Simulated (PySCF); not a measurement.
Gas-phase reaction: Ge₃H₈ + 2 HF + C₂H₄ = GeH₂F₂ + 2 CH₃GeH₃

Method: PySCF energies plus ideal-gas RRHO corrections (1 bar). † marks an energy on the PBE0/def2-TZVP geometry and frequencies; other levels use their own. MP2 and CCSD(T) freeze the core. 6-31G* has spherical d functions here. All species are closed-shell singlets. B3LYP is the form with VWN-RPA correlation. Ge: all electrons, no relativistic terms. GeH₂F₂: computed as isolated molecules; such fragments, hydroxides, amides, oligomers or adducts are transient or little studied in the gas. MP2 isn't extrapolated to the basis-set limit. CCSD(T) isn't extrapolated to the basis-set limit.

| level | ΔH°(298 K), kJ |
|---|---|
| B3LYP/def2-TZVP† | ? |
| BLYP/def2-TZVP† | -213 |
| CCSD(T)/def2-SVP† | -227 |
| HF/6-31G* | ? |
| HF/def2-TZVP† | -247 |
| M06-2X/def2-TZVP† | -268 |
| MP2/def2-SVP† | ? |
| PBE/def2-TZVP† | -214 |
| PBE0/def2-QZVP† | -212 |
| ωB97M-V/def2-TZVP† | ? |
| ωB97X-V/def2-TZVP† | -248 |

### Question
Fill in the missing entries.

### Answer

- B3LYP/def2-TZVP†, ΔH°(298 K), kJ: -223
- HF/6-31G*, ΔH°(298 K), kJ: -278
- MP2/def2-SVP†, ΔH°(298 K), kJ: -246
- ωB97M-V/def2-TZVP†, ΔH°(298 K), kJ: -233
